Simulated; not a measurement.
# How fast states decay through VCuO3, part 2 of 3

How good a tunnel barrier is VCuO3, and along which direction does it leak most?

PBE DFT, plane waves, PAW files (the session's first sound run).

So far, decay constant at the filling level, zone centre (Å⁻¹): step 3 (complex bands, plane (001), k-mesh 7×5×5) 0.293.

**5. Complex bands, plane (100), k-mesh 5×5×7**

Level of this step: PBE DFT, plane waves, PAW files; complex bands by layer matching along the plane's normal.

The same for the (100) plane, at (0, 0), (0.0026, -0.2083) and (0.4792, 0.224), to see how the decay depends on direction.

input.yaml reads:

```yaml
crystal:
  lattice:
    - [5.0102544668, 0.0, 0.0]
    - [1.9934520199, 5.1609622598, 0.0]
    - [-0.0504248071, -0.8938996782, 3.0955031923]
  atoms:
    - { symbol: V, position: [0.34456, 0.863334, 0.255392] }
    - { symbol: Cu, position: [0.95694, 0.558474, 0.62318] }
    - { symbol: O, position: [0.063122, 0.753897, 0.200427] }
    - { symbol: O, position: [0.211727, 0.202172, 0.406095] }
    - { symbol: O, position: [0.537951, 0.744223, 0.706306] }
kpoints:
  mp_grid: { grid: [5, 5, 7] }
scf:
  occupations: { method: fixed }
hamiltonian:
  xc: pbe
output:
  eigenvalues: true
  transmission:
    leads: [[0, 0]]
    kpoints: [[0.0, 0.0], [0.0026, -0.2083], [0.4792, 0.224]]
    e_range: [-1.0, 1.77]
    de: 0.05
```

Command:

```console
$ dft run input.yaml --threads 2 --pin off --max-ram 4096MiB --backend cpu --events-out ev --progress --plain --runs-dir out
```

Numbers of over 12 decimals in the logs are rounded to 6 here.

Log:

```text
[...]
Crystal: 5 atoms, lattice volume = 80.043 Å³
Basis set: ecut = 420 eV, 1573 PW (Γ)
Bands: 30, of which v1, the nominal top of the filled ones, is band 25 counted from 1 (24 counted from 0)
Symmetry: 1 space group operations
[...]
k-points: 88 of 175 (time reversal used)
[...]
SCF iter   1: F=—  HF=-11241.091774 eV  |F-HF|=—  |Δ(HF+E_count)|=         —  Δρ=5.17e-3  dr2=1.79e-2  ethr=1.77e-3  ⟨swp⟩=4.0  Hψ=9290  notcnv=0  defer=178
[...]
SCF iter  13: F=-11241.090699 eV  HF=-11241.090699 eV  |F-HF|=1.39e-9  |Δ(HF+E_count)|=   5.07e-8  Δρ=1.90e-6  dr2=3.72e-9  ethr=2.00e-10  ⟨swp⟩=1.5  Hψ=7222  notcnv=0
SCF 1 converged in 13 iterations: F = -11241.090699 eV  dr2 = 3.72e-9
[...]
transmission: 4 of 12 steps passed
transmission: 8 of 12 steps passed
transmission: 12 of 12 steps passed
SCF converged after 13 iterations
Free energy (F): -11241.090699 eV
[...]
Internal energy: -11241.090699 eV  (E = F + TS)
E sigma→0 (E₀):  -11241.090699 eV
Fermi energy:    4.982178 eV
[...]
--- Band table (eV; the first three rows and the last of 88) ---
  k-point 0: bands = [... 21 lower, 4.0929, 4.3191, 4.3702, 4.7748, 6.5181, 6.7338, 7.8909, 8.5040, ... 1 higher]
  k-point 1: bands = [... 21 lower, 4.0792, 4.3764, 4.4287, 4.6778, 6.5633, 6.6318, 7.9384, 8.3953, ... 1 higher]
  k-point 2: bands = [... 21 lower, 4.0489, 4.3791, 4.5389, 4.6035, 6.2514, 6.7566, 7.3922, 8.0761, ... 1 higher]
  k-point 87: bands = [... 21 lower, 4.0587, 4.4418, 4.6216, 4.9016, 6.5558, 6.7287, 7.7883, 8.1463, ... 1 higher]
--- Transmission ---
  basis      : 225 plane waves across, 4 finite elements along
  points     : 3, as listed
[...]
crystal 0  : O3V1Cu1, at the sites [0, 0], period 3.0955 Å: whole cells are its period
[...]
channels       : 0.000000e0 a spin
[...]
slowest decay  : 0.2379 /Å at (0.0026, -0.2083)
```

Wall time 61 s (2 threads of Intel Xeon 6975P-C (Granite Rapids), shared host); peak memory 0.72 GiB.

This step gave:

```yaml
decay_constant_at_the_filling_level_zone_centre: 0.3040 Å⁻¹
decay_constant_at_the_filling_level_slowest_listed_point: 0.2379 Å⁻¹
```

K parallel (0, 0); values up to 1.5 1/Å, a degenerate pair printed once or twice; energies at which all values exceed this have no row. Table of Im kz of the slowest decaying states by energy, zero at the highest filled level on the SCF mesh:

| energy (eV) | decay 1 (Å⁻¹) | decay 2 (Å⁻¹) | decay 3 (Å⁻¹) | decay 4 (Å⁻¹) |
| --- | --- | --- | --- | --- |
| -1.00 | 0.0978 | 0.213 | 0.487 | 0.541 |
| -0.85 | 0.0421 | 0.266 | 0.439 | 0.475 |
| -0.70 | 0.190 | 0.303 | 0.313 | 0.533 |
| -0.60 | 0.255 | 0.638 | 0.643 | 0.765 |
| -0.45 | 0.187 | 0.187 | 0.557 | 0.701 |
| -0.30 | 0.160 | 0.369 | 0.478 | 0.697 |
| -0.20 | 0.0717 | 0.323 | 0.481 | 0.509 |
| -0.05 | 0.286 | 0.334 | 0.602 | 0.679 |
| 0.00 | 0.317 | 0.331 | 0.621 | 0.695 |
| 0.10 | 0.325 | 0.362 | 0.561 | 0.692 |
| 0.25 | 0.315 | 0.406 | 0.485 | 0.682 |
| 0.40 | 0.304 | 0.416 | 0.433 | 0.669 |
| 0.50 | 0.298 | 0.365 | 0.445 | 0.657 |
| 0.65 | 0.281 | 0.456 | 0.636 | 0.871 |
| 0.80 | 0.209 | 0.460 | 0.610 | 0.875 |
| 0.90 | 0.207 | 0.460 | 0.589 | 0.879 |
| 1.05 | 0.176 | 0.455 | 0.552 | 0.888 |
| 1.20 | 0.122 | 0.445 | 0.505 | 0.899 |
| 1.35 | 0.428 | 0.440 | 0.914 | 0.974 |
| 1.50 | 0.331 | 0.377 | 0.943 | 0.974 |
| 1.60 | 0.0277 | 0.421 | 0.960 | 0.974 |
| 1.75 | 0.336 | 0.497 | 0.922 | 0.975 |

K parallel (0, 0). Re kz of states that move upwards against energy, zero at the highest filled level on the SCF mesh:

| energy (eV) | channel 1 (Å⁻¹) | channel 2 (Å⁻¹) | channel 3 (Å⁻¹) |
| --- | --- | --- | --- |
| -1.00 | - | - | - |
| -0.85 | - | - | - |
| -0.75 | -0.973 | - | - |
| -0.60 | -0.570 | 0.122 | 0.310 |
| -0.50 | 0.443 | - | - |
| -0.35 | -0.390 | 0.797 | - |
| -0.20 | - | - | - |
| -0.10 | - | - | - |
| 0.00 | - | - | - |
| 0.05 | - | - | - |
| 0.20 | - | - | - |
| 0.30 | - | - | - |
| 0.45 | - | - | - |
| 0.55 | - | - | - |
| 0.70 | - | - | - |
| 0.85 | - | - | - |
| 0.95 | -0.843 | - | - |
| 1.10 | -0.699 | - | - |
| 1.25 | -0.593 | - | - |
| 1.35 | -0.951 | -0.526 | - |
| 1.50 | -0.852 | -0.419 | - |
| 1.60 | -0.805 | - | - |
| 1.75 | -0.729 | -0.0375 | 0.547 |

K parallel (0.0026, -0.2083); values up to 1.5 1/Å, a degenerate pair printed once or twice; energies at which all values exceed this have no row. Im kz of the slowest decaying states against energy, zero at the highest filled level on the SCF mesh:

| energy (eV) | decay 1 (Å⁻¹) | decay 2 (Å⁻¹) | decay 3 (Å⁻¹) | decay 4 (Å⁻¹) |
| --- | --- | --- | --- | --- |
| -1.000 | 0.127 | 0.353 | 0.524 | 0.586 |
| -0.800 | 0.0784 | 0.291 | 0.353 | 0.354 |
| -0.600 | 0.216 | 0.280 | 0.312 | 0.321 |
| -0.400 | 0.0706 | 0.100 | 0.380 | 0.414 |
| -0.200 | 0.272 | 0.316 | 0.505 | 0.602 |
| 0.000 | 0.287 | 0.342 | 0.407 | 0.594 |
| 0.200 | 0.271 | 0.450 | 0.475 | 0.607 |
| 0.400 | 0.238 | 0.474 | 0.537 | 0.570 |
| 0.600 | 0.182 | 0.464 | 0.488 | 0.639 |
| 0.800 | 0.0454 | 0.391 | 0.493 | 0.668 |
| 1.000 | 0.309 | 0.491 | 0.606 | 0.662 |
| 1.200 | 0.201 | 0.483 | 0.525 | 0.619 |
| 1.400 | 0.407 | 0.469 | 0.560 | 0.796 |
| 1.600 | 0.0800 | 0.453 | 0.481 | 0.775 |

K parallel (0.0026, -0.2083). The Re kz of states that move upwards by energy, zero at the highest filled level on the SCF mesh:

| energy (eV) | channel 1 (Å⁻¹) | channel 2 (Å⁻¹) | channel 3 (Å⁻¹) |
| --- | --- | --- | --- |
| -1.00 | 0.792 | - | - |
| -0.85 | 1.00 | - | - |
| -0.75 | -0.701 | - | - |
| -0.60 | -0.241 | - | - |
| -0.50 | 0.337 | 0.748 | - |
| -0.35 | -0.145 | 0.960 | - |
| -0.20 | -0.808 | - | - |
| -0.10 | - | - | - |
| 0.00 | - | - | - |
| 0.05 | - | - | - |
| 0.20 | - | - | - |
| 0.30 | - | - | - |
| 0.45 | - | - | - |
| 0.55 | - | - | - |
| 0.70 | - | - | - |
| 0.85 | 0.934 | - | - |
| 0.95 | 1.01 | - | - |
| 1.10 | -0.934 | - | - |
| 1.25 | -0.833 | - | - |
| 1.35 | -0.751 | - | - |
| 1.50 | -0.902 | -0.630 | - |
| 1.60 | -0.855 | -0.546 | - |
| 1.75 | -0.797 | 0.580 | - |

K parallel (0.4792, 0.224); values up to 1.5 1/Å, a degenerate pair printed once or twice; energies at which all values exceed this have no row. Im kz of the slowest decaying states against energy, zero at the highest filled level on the SCF mesh:

| energy (eV) | decay 1 (Å⁻¹) | decay 2 (Å⁻¹) | decay 3 (Å⁻¹) | decay 4 (Å⁻¹) |
| --- | --- | --- | --- | --- |
| -1.00 | 0.241 | 0.299 | 0.485 | 0.522 |
| -0.90 | 0.261 | 0.429 | 0.515 | 0.652 |
| -0.80 | 0.0279 | 0.296 | 0.304 | 0.496 |
| -0.65 | 0.399 | 0.443 | 0.555 | 0.643 |
| -0.55 | 0.0706 | 0.391 | 0.437 | 0.544 |
| -0.45 | 0.368 | 0.478 | 0.487 | 0.626 |
| -0.35 | 0.0535 | 0.402 | 0.460 | 0.470 |
| -0.25 | 0.0531 | 0.152 | 0.297 | 0.413 |
| -0.10 | 0.367 | 0.372 | 0.379 | 0.383 |
| 0.00 | 0.364 | 0.424 | 0.446 | 0.449 |
| 0.10 | 0.200 | 0.383 | 0.456 | 0.493 |
| 0.20 | 0.276 | 0.386 | 0.480 | 0.522 |
| 0.30 | 0.304 | 0.378 | 0.499 | 0.544 |
| 0.45 | 0.310 | 0.351 | 0.519 | 0.569 |
| 0.55 | 0.299 | 0.326 | 0.529 | 0.578 |
| 0.65 | 0.280 | 0.295 | 0.536 | 0.579 |
| 0.75 | 0.252 | 0.256 | 0.541 | 0.574 |
| 0.85 | 0.206 | 0.214 | 0.543 | 0.565 |
| 1.00 | 0.0585 | 0.116 | 0.541 | 0.542 |
| 1.10 | 0.520 | 0.537 | 0.619 | 0.632 |
| 1.20 | 0.0198 | 0.491 | 0.529 | 0.594 |
| 1.30 | 0.453 | 0.518 | 0.557 | 0.654 |
| 1.40 | 0.404 | 0.503 | 0.504 | 0.675 |
| 1.55 | 0.300 | 0.400 | 0.471 | 0.698 |
| 1.65 | 0.185 | 0.288 | 0.443 | 0.696 |
| 1.75 | 0.0849 | 0.131 | 0.260 | 0.423 |

K parallel (0.4792, 0.224). The Re kz of states that move upwards by energy, zero at the highest filled level on the SCF mesh:

| energy (eV) | channel 1 (Å⁻¹) | channel 2 (Å⁻¹) | channel 3 (Å⁻¹) |
| --- | --- | --- | --- |
| -1.00 | 0.903 | - | - |
| -0.95 | 0.975 | - | - |
| -0.85 | -0.963 | - | - |
| -0.80 | - | - | - |
| -0.70 | -0.829 | - | - |
| -0.65 | -0.764 | -0.341 | - |
| -0.55 | 0.0292 | - | - |
| -0.50 | -0.699 | 0.166 | - |
| -0.40 | -0.550 | - | - |
| -0.35 | -0.459 | - | - |
| -0.25 | - | - | - |
| -0.20 | - | - | - |
| -0.10 | 0.187 | - | - |
| -0.05 | 0.317 | - | - |
| 0.00 | 0.452 | - | - |
| 0.05 | - | - | - |
| 0.10 | - | - | - |
| 0.20 | - | - | - |
| 0.25 | - | - | - |
| 0.35 | - | - | - |
| 0.40 | - | - | - |
| 0.50 | - | - | - |
| 0.55 | - | - | - |
| 0.65 | - | - | - |
| 0.70 | - | - | - |
| 0.80 | - | - | - |
| 0.85 | - | - | - |
| 0.95 | - | - | - |
| 1.00 | - | - | - |
| 1.10 | -0.645 | 0.871 | - |
| 1.15 | -0.597 | 0.925 | - |
| 1.25 | -0.513 | - | - |
| 1.30 | -0.473 | 1.01 | - |
| 1.40 | -0.958 | -0.388 | - |
| 1.45 | -0.931 | -0.340 | - |
| 1.55 | -0.877 | -0.220 | - |
| 1.60 | -0.849 | -0.141 | - |
| 1.70 | -0.769 | -0.390 | 0.138 |
| 1.75 | 0.584 | - | - |

At the listed wavevectors the last open channel is at +0.00 eV and the next at +0.85 eV on the grid. At +0.40 eV, the grid energy nearest the filling level (the middle of the gap on the SCF mesh), the slowest state at the listed wavevectors decays with κ = 0.238 Å⁻¹, its amplitude falling by e over 4.2 Å; the first such run, plane (001), gave 0.293 Å⁻¹.

**6. Band edges at another level, cutoff 500 eV**

This step: r2SCAN DFT, plane waves, PAW files.

The edges again with r2SCAN, at the same atoms. Against that run the cutoff is 500 eV against 420.

input.yaml reads:

```yaml
crystal:
  lattice:
    - [3.222381, 0.0, 0.0]
    - [0.078402, 5.009641, 0.0]
    - [1.462863, 1.970802, 4.958362]
  atoms:
    - { symbol: V, position: [0.255392, 0.65544, 0.136666] }
    - { symbol: Cu, position: [0.62318, 0.04306, 0.441526] }
    - { symbol: O, position: [0.200427, 0.936878, 0.246103] }
    - { symbol: O, position: [0.406095, 0.788273, 0.797828] }
    - { symbol: O, position: [0.706306, 0.462049, 0.255777] }
kpoints:
  mp_grid: { grid: [7, 5, 5] }
  band_path: { path: [VBM, CBM], npoints: 30 }
scf:
  occupations: { method: fixed }
hamiltonian:
  xc: r2scan
output:
  eigenvalues: true
```

Log:

```text
[...]
Crystal: 5 atoms, lattice volume = 80.043 Å³
Basis set: ecut = 500 eV, 2013 PW (Γ), exchange–correlation on 96×160×180 points (64 copies of the dense FFT grid, shifted against one another)
Bands: 30, of which v1, the nominal top of the filled ones, is band 25 counted from 1 (24 counted from 0)
Symmetry: 1 space group operations
[...]
k-points: 88 of 175 (time reversal used)
[...]
SCF iter   1: F=—  HF=-11255.558331 eV  |F-HF|=—  |Δ(HF+E_count)|=         —  Δρ=4.59e-2  dr2=1.85e0  dr2_τ=2.37e-1  ethr=1.77e-3  ⟨swp⟩=4.0  Hψ=9303  notcnv=0  defer=163
[...]
SCF iter  14: F=-11255.457826 eV  HF=-11255.457826 eV  |F-HF|=1.07e-8  |Δ(HF+E_count)|=   1.38e-8  Δρ=4.73e-6  dr2=2.06e-8  dr2_τ=3.78e-10  ethr=2.00e-10  ⟨swp⟩=1.1  Hψ=6687  notcnv=0
SCF 1 converged in 14 iterations: F = -11255.457826 eV  dr2 = 2.06e-8
[...]
NSCF: frozen V_eff on 112 k-points
[...]
SCF converged after 14 iterations
Free energy (F): -11255.457826 eV
[...]
Internal energy: -11255.457826 eV  (E = F + TS)
E sigma→0 (E₀):  -11255.457826 eV
Fermi energy:    4.817999 eV
[...]
--- Band table (eV; the first three rows and the last of 88) ---
  k-point 0: bands = [... 21 lower, 3.9012, 4.1411, 4.2133, 4.5896, 6.3964, 6.6249, 7.9226, 8.4526, ... 1 higher]
  k-point 1: bands = [... 21 lower, 3.8741, 4.2310, 4.3046, 4.4717, 6.5097, 6.7115, 7.8435, 8.5044, ... 1 higher]
  k-point 2: bands = [... 21 lower, 3.8061, 4.2478, 4.3228, 4.6155, 6.6589, 6.8114, 7.6507, 8.4626, ... 1 higher]
  k-point 87: bands = [... 21 lower, 3.8805, 4.0904, 4.4943, 4.5545, 5.9019, 6.2927, 7.0870, 7.8476, ... 1 higher]
```

It took 96 s on 2 threads; peak memory 0.64 GiB.

Numbers from this step:

```
free energy         : -11255.4578 eV
Fermi energy        : 4.818 eV
gap on the k-mesh   : 0.8610 eV
gap on path         : 0.8057 eV, by band count; negative where bands overlap
direct gap on path  : 1.064 eV
edge places on path : 0, 0.7040 1/A along the path
```

The electronic bands at the labelled points (eV, zero at the Fermi level (highest filled level under fixed occupations); # counts the bands kept):

| point | #11 | #12 | #13 | #14 | #15 | #16 | #17 | #18 |
| --- | --- | --- | --- | --- | --- | --- | --- | --- |
| VBM | -0.90 | -0.52 | -0.30 | 0.04 | 1.14 | 1.82 | 2.21 | 3.09 |
| halfway | -0.91 | -0.64 | -0.42 | -0.15 | 0.97 | 1.73 | 2.10 | 3.24 |
| CBM | -0.96 | -0.69 | -0.47 | -0.37 | 0.85 | 1.56 | 2.18 | 3.06 |

The searched edges give 0.806 eV, under the 0.861 eV of the mesh, which misses an edge.

**7. Complex bands at another level, cutoff 500 eV**

This step: r2SCAN DFT, plane waves, PAW files; complex bands by layer matching along the plane's normal.

The complex bands at that level, over its own gap, at (0, 0) and (-0.4557, 0.0026).

input.yaml reads:

```yaml
crystal:
  lattice:
    - [3.222381, 0.0, 0.0]
    - [0.078402, 5.009641, 0.0]
    - [-1.462863, -1.970802, 4.958362]
  atoms:
    - { symbol: V, position: [0.744608, 0.34456, 0.136666] }
    - { symbol: Cu, position: [0.37682, 0.95694, 0.441526] }
    - { symbol: O, position: [0.799573, 0.063122, 0.246103] }
    - { symbol: O, position: [0.593905, 0.211727, 0.797828] }
    - { symbol: O, position: [0.293694, 0.537951, 0.255777] }
kpoints:
  mp_grid: { grid: [7, 5, 5] }
scf:
  occupations: { method: fixed }
hamiltonian:
  xc: r2scan
output:
  eigenvalues: true
  transmission:
    leads: [[0, 0]]
    kpoints: [[0.0, 0.0], [-0.4557, 0.0026]]
    e_range: [-1.0, 1.81]
    de: 0.07
```

Log:

```text
[...]
Crystal: 5 atoms, lattice volume = 80.043 Å³
Basis set: ecut = 500 eV, 2013 PW (Γ), exchange–correlation on 96×160×180 points (64 copies of the dense FFT grid, shifted against one another)
Bands: 30, of which v1, the nominal top of the filled ones, is band 25 counted from 1 (24 counted from 0)
Symmetry: 1 space group operations
[...]
k-points: 88 of 175 (time reversal used)
[...]
SCF iter   1: F=—  HF=-11255.558328 eV  |F-HF|=—  |Δ(HF+E_count)|=         —  Δρ=4.59e-2  dr2=1.85e0  dr2_τ=2.37e-1  ethr=1.77e-3  ⟨swp⟩=4.1  Hψ=9314  notcnv=0  defer=163
[...]
SCF iter  14: F=-11255.457826 eV  HF=-11255.457826 eV  |F-HF|=1.01e-8  |Δ(HF+E_count)|=   1.33e-8  Δρ=4.66e-6  dr2=2.02e-8  dr2_τ=3.81e-10  ethr=2.00e-10  ⟨swp⟩=1.1  Hψ=6728  notcnv=0
SCF 1 converged in 14 iterations: F = -11255.457826 eV  dr2 = 2.02e-8
[...]
transmission: 7 of 14 steps passed
transmission: 14 of 14 steps passed
SCF converged after 14 iterations
Free energy (F): -11255.457826 eV
[...]
Internal energy: -11255.457826 eV  (E = F + TS)
E sigma→0 (E₀):  -11255.457826 eV
Fermi energy:    4.818001 eV
[...]
--- Band table (eV; the first three rows and the last of 88) ---
  k-point 0: bands = [... 21 lower, 3.9012, 4.1411, 4.2133, 4.5896, 6.3964, 6.6249, 7.9226, 8.4526, ... 1 higher]
  k-point 1: bands = [... 21 lower, 3.8741, 4.2310, 4.3046, 4.4717, 6.5097, 6.7115, 7.8435, 8.5044, ... 1 higher]
  k-point 2: bands = [... 21 lower, 3.8061, 4.2478, 4.3228, 4.6155, 6.6589, 6.8114, 7.6507, 8.4626, ... 1 higher]
  k-point 87: bands = [... 21 lower, 3.8959, 4.1505, 4.3063, 4.5639, 5.7720, 6.4641, 6.8945, 7.9999, ... 1 higher]
--- Transmission ---
  basis      : 163 plane waves across, 7 finite elements along
  points     : 2, as listed
[...]
crystal 0  : O3V1Cu1, at the sites [0, 0], period 4.9584 Å: whole cells are its period
[...]
channels       : 0.000000e0 a spin
[...]
slowest decay  : 0.3007 /Å at (0.0000, 0.0000)
```

It took 45 s on 2 threads; peak memory 0.7 GiB.

This step gave:

```yaml
level_to_which_the_leads_are_filled: 0.4305 eV from the Fermi level
decay_constant_at_the_filling_level_zone_centre: 0.3007 Å⁻¹
decay_constant_at_the_filling_level_slowest_listed_point: 0.3007 Å⁻¹
```

K parallel (0, 0); values up to 1.5 1/Å, a degenerate pair printed once or twice; energies at which all values exceed this have no row. The Im kz of the slowest decaying states by energy, zero at the highest filled level on the SCF mesh:

| energy (eV) | decay 1 (Å⁻¹) | decay 2 (Å⁻¹) | decay 3 (Å⁻¹) | decay 4 (Å⁻¹) |
| --- | --- | --- | --- | --- |
| -1.00 | 0.410 | 0.515 | 0.794 | 0.929 |
| -0.86 | 0.269 | 0.369 | 0.500 | 0.716 |
| -0.79 | 0.204 | 0.446 | 0.541 | 0.640 |
| -0.65 | 0.289 | 0.290 | 0.764 | 0.970 |
| -0.58 | 0.115 | 0.771 | 1.00 | 1.04 |
| -0.44 | 0.622 | 0.790 | 0.950 | 1.01 |
| -0.30 | 0.855 | 0.914 | 1.03 | 1.21 |
| -0.23 | 0.777 | 0.981 | 1.11 | 1.24 |
| -0.09 | 0.114 | 0.224 | 0.718 | 1.04 |
| -0.02 | 0.168 | 0.264 | 0.703 | 1.06 |
| 0.12 | 0.232 | 0.317 | 0.680 | 1.08 |
| 0.26 | 0.273 | 0.350 | 0.661 | 1.09 |
| 0.33 | 0.288 | 0.362 | 0.652 | 1.10 |
| 0.47 | 0.311 | 0.379 | 0.636 | 1.11 |
| 0.54 | 0.320 | 0.384 | 0.627 | 1.11 |
| 0.68 | 0.334 | 0.388 | 0.610 | 1.12 |
| 0.82 | 0.343 | 0.386 | 0.592 | 1.13 |
| 0.89 | 0.346 | 0.381 | 0.582 | 1.13 |
| 1.03 | 0.348 | 0.366 | 0.561 | 1.13 |
| 1.10 | 0.348 | 0.354 | 0.550 | 1.13 |
| 1.24 | 0.321 | 0.344 | 0.506 | 0.543 |
| 1.38 | 0.265 | 0.336 | 0.441 | 0.549 |
| 1.45 | 0.223 | 0.330 | 0.408 | 0.546 |
| 1.59 | 0.312 | 0.331 | 0.538 | 1.13 |
| 1.66 | 0.280 | 0.299 | 0.532 | 1.13 |
| 1.80 | 0.0640 | 0.257 | 0.519 | 1.13 |

K parallel (-0.4557, 0.0026); values up to 1.5 1/Å, a degenerate pair printed once or twice; energies at which all values exceed this have no row. Im kz of the slowest decaying states against energy, zero at the highest filled level on the SCF mesh:

| energy (eV) | decay 1 (Å⁻¹) | decay 2 (Å⁻¹) | decay 3 (Å⁻¹) | decay 4 (Å⁻¹) |
| --- | --- | --- | --- | --- |
| -1.00 | 0.323 | 0.340 | 0.796 | 0.858 |
| -0.79 | 0.0946 | 0.174 | 0.257 | 0.677 |
| -0.58 | 0.199 | 0.229 | 0.333 | 0.556 |
| -0.37 | 0.0746 | 0.351 | 0.566 | 0.967 |
| -0.23 | 0.309 | 0.371 | 0.483 | 0.589 |
| -0.02 | 0.485 | 0.527 | 0.627 | 0.646 |
| 0.19 | 0.507 | 0.574 | 0.785 | 0.789 |
| 0.40 | 0.440 | 0.644 | 0.729 | 0.854 |
| 0.61 | 0.343 | 0.626 | 0.660 | 0.957 |
| 0.82 | 0.125 | 0.525 | 0.662 | 0.973 |
| 1.03 | 0.114 | 0.227 | 0.706 | 0.991 |
| 1.17 | 0.249 | 0.267 | 0.728 | 0.989 |
| 1.38 | 0.119 | 0.218 | 0.755 | 0.963 |
| 1.59 | 0.0827 | 0.227 | 0.775 | 0.940 |
| 1.80 | 0.220 | 0.291 | 0.784 | 0.906 |

At the listed wavevectors the last open channel is at -0.16 eV and the next at +0.89 eV on the grid. At +0.40 eV, the grid energy nearest the filling level (the middle of the gap on the SCF mesh), the slowest state at the listed wavevectors decays with κ = 0.301 Å⁻¹, its amplitude falling by e over 3.3 Å; the first such run, plane (001), gave 0.293 Å⁻¹ over as many of its listed wavevectors.

(Part 2 of 3 ends here.)

[Logs are printed without paths, hosts, clocks, repeated set-up lines and the standing remarks that a program may print on its own settings, such as how far it seeks lower states.]

[Hosts, paths, dates, database ids (printed as entryN), source tags and the programs' standing remarks are cut or masked in the printed files.]
